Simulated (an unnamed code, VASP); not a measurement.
# Cross-check of GaB3As4 between VASP and the unnamed code, part 3 of 3

One calculation is typed for both programs; each brings its own data sets. How far apart do they land? The cell is generated by rule, not measured, and may not be a known phase. The cell is taken from a series of runs on this material, whose earlier steps may have relaxed, scaled, displaced or heated it; both programs get it as it stands.

VASP 6.6.1 and the unnamed code.

So far: Set-up; VASP: zone-centre phonons, LDA.

The structure was built from a prototype and need not be the compound's stable phase.

## Step 3: unnamed code: zone-centre phonons, LDA

Level of this step: the unnamed code beside VASP: Kohn-Sham DFT, plane waves, LDA (unnamed code).

The unnamed code runs on its PAW soft_1 files.

The same cell, functional (in two slightly different forms) and mesh now go to the unnamed code, which takes its cutoff from its data sets.

Contents of input.yaml:

```yaml
crystal:
  lattice:
    - [4.9618226287, 0.0, 0.0]
    - [0.0, 4.9618226287, 0.0]
    - [0.0, 0.0, 4.9618226287]
  atoms:
    - { symbol: B, position: [0.0, 0.0, 0.0] }
    - { symbol: B, position: [0.5, 0.5, 0.0] }
    - { symbol: B, position: [0.5, 0.0, 0.5] }
    - { symbol: Ga, position: [0.0, 0.5, 0.5] }
    - { symbol: As, position: [0.2663921497, 0.2336078503, 0.2336078503] }
    - { symbol: As, position: [0.7336078503, 0.7663921497, 0.2336078503] }
    - { symbol: As, position: [0.7336078503, 0.2336078503, 0.7663921497] }
    - { symbol: As, position: [0.2663921497, 0.7663921497, 0.7663921497] }
kpoints:
  mp_grid: { grid: [6, 6, 6] }
hamiltonian:
  xc: lda
  pseudopotentials: { kind: paw, paw: { folder: soft_1 }, xc_functional: pbe }
scf:
  occupations: { method: fixed }
output:
  eigenvalues: true
phonons:
  method: dfpt
  dielectric: true
  rigid_motions: translations
```

Command:

```console
dft run input.yaml --threads 4 --pin off --max-ram 16384MiB --backend cpu --events-out ev --progress --plain --runs-dir out
```

Numbers of over 12 decimals in the logs are rounded to 6 here.

Log:

```text
Engine: dft, aarch64-unknown-linux-gnu
Pseudopotentials: kind: paw
Pseudopotential: B, paw, valence charge 3, recommended cutoff 420 eV (normal), soft_1/B.paw
Pseudopotential: Ga, paw, valence charge 13, recommended cutoff 420 eV (normal), soft_1/Ga.paw
Pseudopotential: As, paw, valence charge 15, recommended cutoff 420 eV (normal), soft_1/As.paw
Functional definition: SPW92
  exchange = slater_x
  correlation = pw_c
Crystal: 8 atoms, lattice volume = 122.159 Å³
Basis set: ecut = 420 eV, 2373 PW (Γ), exchange–correlation on 72×72×72 points (8 copies of the dense FFT grid, shifted against one another)
Bands: 50, of which v1, the nominal top of the filled ones, is band 41 counted from 1 (40 counted from 0)
Symmetry: 24 space group operations
k-points: 112 of 216 (irreducible under 1 space group operation, time reversal used)
Non-local potential: B, projectors of the file, l = 0: 2, l = 1: 2, l = 2: 1
Non-local potential: Ga, projectors of the file, l = 0: 2, l = 1: 2, l = 2: 3, l = 3: 1
Non-local potential: As, projectors of the file, l = 0: 2, l = 1: 2, l = 2: 3, l = 3: 1
PAW form: soft (Blöchl's): semilocal exchange-correlation on the pseudo side does not see the compensation charge
PAW frozen core: B, regenerated for the run's functional, and the local potential with it (the file was generated under x = pbe(κ = 0.804, μ = 0.219515), c = pbe(β = 0.066725))
PAW frozen core: Ga, regenerated for the run's functional, and the local potential with it (the file was generated under x = pbe(κ = 0.804, μ = 0.219515), c = pbe(β = 0.066725))
PAW frozen core: As, regenerated for the run's functional, and the local potential with it (the file was generated under x = pbe(κ = 0.804, μ = 0.219515), c = pbe(β = 0.066725))
PAW one-centre angular grid: B, 110 points (default); XC on 64 Gauss nodes
PAW one-centre angular grid: Ga, 590 points (default); XC on 64 Gauss nodes
PAW one-centre angular grid: As, 590 points (default); XC on 64 Gauss nodes
Initial density: superposition of atomic densities (chi_scale 0.1, normalization cell, long waves kept (reshape's long-wave potential 0.02 eV rms))
Initial wavefunctions: pseudopotential atomic-orbital guess
Functional: x = slater, c = lda
SCF iter   1: F=—  HF=-23252.281354 eV  |F-HF|=—  |Δ(HF+E_count)|=         —  Δρ=6.12e-2  dr2=5.41e0  ethr=3.10e-3  ⟨swp⟩=4.3  Hψ=18634  notcnv=0  defer=659
preconditioner: auto → Resta (q_TF=auto, 2.553 Å⁻¹)  ε∞=4.0  [insulator: Δε(μ)=1.013 eV  Ē_g=12.565 eV  n_scr=32 (ndim 8)  ℏωp=21.8 eV  f_vac=0.000  ε∞_Penn≈4.0]
SCF iter   2: F=—  HF=-23250.923676 eV  |F-HF|=—  |Δ(HF+E_count)|=    1.36e0  Δρ=2.91e-2  dr2=1.12e0  ethr=3.10e-3  ⟨swp⟩=2.9  Hψ=8532  notcnv=0  defer=724
SCF iter   3: F=—  HF=-23250.550099 eV  |F-HF|=—  |Δ(HF+E_count)|=   3.74e-1  Δρ=7.77e-3  dr2=8.50e-2  ethr=1.37e-3  ⟨swp⟩=3.9  Hψ=8011  notcnv=0  defer=770
SCF iter   4: F=—  HF=-23250.522868 eV  |F-HF|=—  |Δ(HF+E_count)|=   2.72e-2  Δρ=3.40e-3  dr2=1.14e-2  ethr=1.04e-4  ⟨swp⟩=2.8  Hψ=10189  notcnv=0  defer=773
SCF iter   5: F=—  HF=-23250.517146 eV  |F-HF|=—  |Δ(HF+E_count)|=   5.72e-3  Δρ=1.04e-3  dr2=1.17e-3  ethr=1.39e-5  ⟨swp⟩=3.5  Hψ=10121  notcnv=0  defer=773
SCF iter   6: F=—  HF=-23250.517425 eV  |F-HF|=—  |Δ(HF+E_count)|=   2.79e-4  Δρ=5.79e-4  dr2=2.34e-4  ethr=1.42e-6  ⟨swp⟩=2.0  Hψ=10052  notcnv=0  defer=773
SCF iter   7: F=—  HF=-23250.517300 eV  |F-HF|=—  |Δ(HF+E_count)|=   1.25e-4  Δρ=1.13e-4  dr2=9.73e-6  ethr=2.86e-7  ⟨swp⟩=2.0  Hψ=9817  notcnv=0  defer=735
SCF iter   8: F=—  HF=-23250.517307 eV  |F-HF|=—  |Δ(HF+E_count)|=   7.17e-6  Δρ=2.91e-5  dr2=5.86e-7  ethr=1.19e-8  ⟨swp⟩=2.0  Hψ=7414  notcnv=0  defer=456
SCF iter   9: F=—  HF=-23250.517305 eV  |F-HF|=—  |Δ(HF+E_count)|=   1.81e-6  Δρ=3.49e-6  dr2=1.31e-8  ethr=7.15e-10  ⟨swp⟩=2.5  Hψ=8869  notcnv=0  defer=404
SCF iter  10: F=—  HF=-23250.517305 eV  |F-HF|=—  |Δ(HF+E_count)|=   9.50e-9  Δρ=9.27e-7  dr2=7.55e-10  ethr=1.60e-11  ⟨swp⟩=2.0  Hψ=7577  notcnv=0  defer=404
SCF iter  11: F=-23250.517305 eV  HF=-23250.517305 eV  |F-HF|=3.27e-11  |Δ(HF+E_count)|=  3.13e-10  Δρ=2.47e-7  dr2=8.10e-11  ethr=1.00e-12  ⟨swp⟩=13.3  Hψ=33529  notcnv=0
SCF 1 converged in 11 iterations: F = -23250.517305 eV  dr2 = 8.10e-11
  greatest PAW one-centre occupation: 0.999 electrons in one spin orbital (limit 2), on the As atom at site 4 (counted from 0), in its partial waves of l = 2
DFPT response loops at Γ: preconditioner auto → Resta (q_TF=auto, 2.553 Å⁻¹)  ε∞=11.8 (no band partly filled); β = 1.00, the filter's whole step (`scf.mixing.beta` (0.50) is not read by the response loops at its default; to damp them type it under 1.00, their step now; it binds the ground state too); Broyden in place of MSR1
── the response to a field inside a basis, on 8×8×8 k-points: an SCF that follows is theirs, and a resumed run solves both again ──
[...]
Eigensolver: Dense (20 Hₖ)
SCF iter   1: F=—  HF=-23250.364579 eV  |F-HF|=—  |Δ(HF+E_count)|=         —  Δρ=4.82e-4  dr2=8.81e-5  ethr=1.00e-1
preconditioner: auto → Resta (q_TF=auto, 2.553 Å⁻¹)  ε∞=5.4  [insulator: Δε(μ)=0.731 eV  Ē_g=10.344 eV  n_scr=32 (ndim 8)  ℏωp=21.8 eV  f_vac=0.003  ε∞_Penn≈5.4]
SCF iter   2: F=—  HF=-23250.364599 eV  |F-HF|=—  |Δ(HF+E_count)|=   2.08e-5  Δρ=2.63e-4  dr2=2.87e-5  ethr=1.07e-7
SCF iter   3: F=—  HF=-23250.364614 eV  |F-HF|=—  |Δ(HF+E_count)|=   1.47e-5  Δρ=9.27e-5  dr2=5.07e-6  ethr=3.49e-8
SCF iter   4: F=—  HF=-23250.364614 eV  |F-HF|=—  |Δ(HF+E_count)|=   2.40e-8  Δρ=1.66e-5  dr2=3.48e-7  ethr=6.18e-9
SCF iter   5: F=-23250.364614 eV  HF=-23250.364614 eV  |F-HF|=3.70e-8  |Δ(HF+E_count)|=   5.90e-8  Δρ=5.96e-6  dr2=4.75e-8  ethr=4.25e-10
SCF 1 converged in 5 iterations: F = -23250.364614 eV  dr2 = 4.75e-8
  greatest PAW one-centre occupation: 0.999 electrons in one spin orbital (limit 2), on the As atom at site 6 (counted from 0), in its partial waves of l = 2
DFPT response loops at Γ: preconditioner auto → Resta (q_TF=auto, 2.553 Å⁻¹)  ε∞=9.1 (no band partly filled); β = 1.00, the filter's whole step (`scf.mixing.beta` (0.50) is not read by the response loops at its default; to damp them type it under 1.00, their step now; it binds the ground state too); Broyden in place of MSR1
WARN: field response: ε∞ stands inside a basis, on 8×8×8 points; the force constants stand on the 6×6×6 k-mesh, whose period is 12.54 times the interband length at k = (-0.5000, -0.5000, -0.5000), direct gap 2.631 eV, under 14: take them and everything formed from them as unconverged, and compare with a denser kpoints.mp_grid
SCF converged after 11 iterations
Free energy (F): -23250.517305 eV
Harris-Foulkes:  -23250.517305 eV  (|F-HF|=3.27e-11)
Internal energy: -23250.517305 eV  (E = F + TS)
E sigma→0 (E₀):  -23250.517305 eV
Fermi energy:    10.273990 eV
--- Per-component energies (eV) ---
  E_band       = -959.890515
  E_kinetic    = 652.866534
  E_local      = -9442.145666  (includes V_loc(G=0)·N_el)
  E_nonlocal   = -1620.776576
  E_hartree    = 5408.027845
  E_xc         = -443.613753
  E_vxc        = -470.340885  (∫ρ·V_xc dr)
  E_paw        = -9862.873804  (= ΣΔE_a)
  E_vpaw       = -895.549583  (= ΣTr[D̂ρ^β])
  E_aug_tail   = -0.000215  (compensation charges beyond the density's cutoff)
  E_ewald      = -7952.168570
  E_core_change = 10.166900  (= ΣΔE_core)
  E_smearing   = -0.000000  (= −TS)
  E_closure    = 0.000000  (closes the sum)
  Σ components = -23250.517305   (vs F -23250.517305, Δ=0.00e0)
--- Band table (eV; the first three rows and the last of 112) ---
  k-point 0: bands = [... 37 lower, 6.2729, 10.2740, 10.2740, 10.2740, 10.7032, 11.1243, 11.1243, 11.1243, ... 5 higher]
  k-point 1: bands = [... 37 lower, 6.3819, 9.3841, 9.7218, 9.7218, 11.0322, 11.2968, 11.8028, 11.8028, ... 5 higher]
  k-point 2: bands = [... 37 lower, 6.7513, 7.7501, 8.7751, 8.7751, 11.1469, 12.0482, 12.5989, 13.4429, ... 5 higher]
  k-point 111: bands = [... 37 lower, 8.1245, 9.1884, 9.1884, 9.1884, 11.8195, 11.8195, 11.8195, 12.6910, ... 5 higher]
--- Phonons (Γ-DFPT): 4 representative perturbations + reference, on 112 of 216 k-points (Σ response iterations 14) ---
  k mesh reduced under 1 symmetry operation, with k and −k counted as one. Each operation leaves every solved perturbation unchanged. A smaller set is not considered because the run solves the response to a homogeneous field
  ASR residual: 1.491e-4 → 0.000e0 eV/Å²; symmetrization residual: 2.643e-6 eV/Å²
  ASR residual per site (eV/Å²): 1.05e-4 1.05e-4 1.05e-4 4.21e-5 1.49e-4 1.49e-4 1.49e-4 1.49e-4
  Γ frequencies (cm⁻¹): 0.00 0.00 0.00 129.30 129.30 129.30 163.68 163.68 163.68 269.96 269.96 315.33 340.53 340.53 340.53 539.80 539.80 539.80 595.96 595.96 595.96 648.69 648.69 648.69
  ε∞ (high-frequency dielectric tensor):
       11.064180     0.000000     0.000000
        0.000000    11.064180    -0.000000
        0.000000    -0.000000    11.064180
  ε⁰ (static dielectric tensor: ions relaxed, cell fixed):
       11.295075     0.000000     0.000000
        0.000000    11.295075    -0.000000
        0.000000    -0.000000    11.295075
  ε⁰ − ε∞ (ionic part):
        0.230895     0.000000    -0.000000
        0.000000     0.230895    -0.000000
       -0.000000    -0.000000     0.230895
  softest optical mode at Γ: 129.30 cm⁻¹; the repairs (sum rule, projections) moved no ω² at Γ by more than (2.06 cm⁻¹)²
  Born effective charges Z* (e; rows j = field, columns β = displacement):
    site 0:
         0.36840   -0.00000   -0.00000
         0.00000   -0.03994    0.00000
        -0.00000    0.00000   -0.03994
    site 1:
        -0.03994   -0.00000   -0.00000
        -0.00000    0.36840    0.00000
         0.00000    0.00000   -0.03994
    site 2:
        -0.03994   -0.00000    0.00000
        -0.00000   -0.03994    0.00000
        -0.00000    0.00000    0.36840
    site 3:
         1.12822    0.00000    0.00000
        -0.00000    1.12822   -0.00000
         0.00000   -0.00000    1.12822
    site 4:
        -0.35419   -0.04280   -0.04280
        -0.04280   -0.35419    0.04280
        -0.04280    0.04280   -0.35419
    site 5:
[...]
site 6:
[...]
site 7:
[...]
Z* charge neutrality: 7.181e-3 e pre-enforcement
  solved inside a basis spanned on kpoints, on 8×8×8 k-points, its susceptibility summed on 10×10×10: ε∞ is read to err by 4.4e-2, Z* by 2.0e-2 e (field_mesh: kpoints solves on kpoints); Z* is corrected for what the basis lacks
  optical modes at Γ without the LO–TO term, one row a degenerate level:
      ω (cm⁻¹)  modes    IR ((D/Å)²/amu)
[...]
optical modes at Γ + LO–TO along q̂ = [1.0000, 0.0000, 0.0000]:
      ω (cm⁻¹)  modes    IR ((D/Å)²/amu)
[...]
optical modes at Γ + LO–TO along q̂ = [0.0000, 1.0000, 0.0000]:
      ω (cm⁻¹)  modes    IR ((D/Å)²/amu)
[...]
optical modes at Γ + LO–TO along q̂ = [0.0000, 0.0000, 1.0000]:
      ω (cm⁻¹)  modes    IR ((D/Å)²/amu)
[...]
315.33      1             0.0000
        340.53      2             0.5906
        341.21      1             0.2952
        539.80      3             0.0000
        595.96      2             0.7731
        596.48      1             0.3879
        648.69      2             0.0719
        648.74      1             0.0368
```

Run time: 2.9 min. Hardware: 4 threads of Arm Neoverse V1, shared host; peak memory 2.9 GiB.

In the SCF lines HF is the Harris–Foulkes energy and dr2 the Hartree energy of the density residual, in eV; the loop may stop once dr2 is under the threshold and the program's other checks hold. Hψ counts applications of the Hamiltonian.

## Step 4: Side by side

Known differences besides the potentials themselves: the two LDA forms differ slightly; fixed occupations in the unnamed code, narrow Gaussian smearing in VASP; VASP's response is taken on the typed mesh, the unnamed code refines its own for the field response alone; the data sets hold 82 valence electrons in the unnamed code (on its PAW soft_1 files) and 42 in VASP; the cutoff is 420 eV in the unnamed code and 500 eV in VASP; VASP's log shows a relativistic correction to its local exchange, the unnamed code's none. Total energies have different zeros and are not compared.

Compared:

```csv
quantity,unnamed code,VASP,difference
ε∞ xx,11.06,11.19,-1.16 %
ε∞ yy,11.06,11.19,-1.16 %
ε∞ zz,11.06,11.19,-1.16 %
Born charge of B1 (mean of the diagonal) (e),0.10,0.07,+0.03
Born charge of Ga4 (mean of the diagonal) (e),1.13,1.12,+0.01
Born charge of As5 (mean of the diagonal) (e),-0.35,-0.33,-0.02
optical mode 1 to 3 (cm⁻¹),129.3,128.3,+0.75 %
optical mode 4 to 6 (cm⁻¹),163.7,163.0,+0.39 %
optical mode 7 to 8 (cm⁻¹),270.0,272.3,-0.87 %
optical mode 9 (cm⁻¹),315.3,316.6,-0.41 %
optical mode 10 to 12 (cm⁻¹),340.5,342.5,-0.57 %
optical mode 13 to 15 (cm⁻¹),539.8,545.8,-1.10 %
optical mode 16 to 18 (cm⁻¹),596.0,602.6,-1.11 %
optical mode 19 to 21 (cm⁻¹),648.7,652.9,-0.64 %
```

Modes are paired by rising frequency, not by their patterns, so a pair may set unlike modes beside each other; they are those without the splitting of longitudinal modes.

## Step 5: Results

```json
{
 "r.m.s. difference of the optical zone-centre modes, each program's sorted by frequency (zone-centre phonons, LDA)": "3.9 cm⁻¹",
 "difference in ε∞ xx (zone-centre phonons, LDA)": "-1.2 %"
}
```

**Reading.** The r.m.s. difference of the optical zone-centre modes, each program's sorted by frequency is 3.9 cm⁻¹ (zone-centre phonons, LDA). The data sets hold unlike numbers of valence electrons (82 in the unnamed code and 42 in VASP), so part of the differences may come from the potentials. Among the rows given in per cent, the largest difference of the zone-centre phonons, LDA pair is in ε∞ xx, -1.2 %. Such differences can come from data sets, numerical settings and the points named under the comparisons, not from the functional's error against experiment.

[Lines on the potential files, build, host, timing and source positions are cut from VASP's logs without a mark.]

[Logs are printed without paths, hosts, clocks, repeated set-up lines and the standing remarks that a program may print on its own settings, such as how far it seeks lower states.]

[Hosts, paths, dates, database ids (printed as entryN), source tags and the programs' standing remarks are cut or masked in the printed files.]

[VASP runs that did not converge can be left out without a line of their own.]
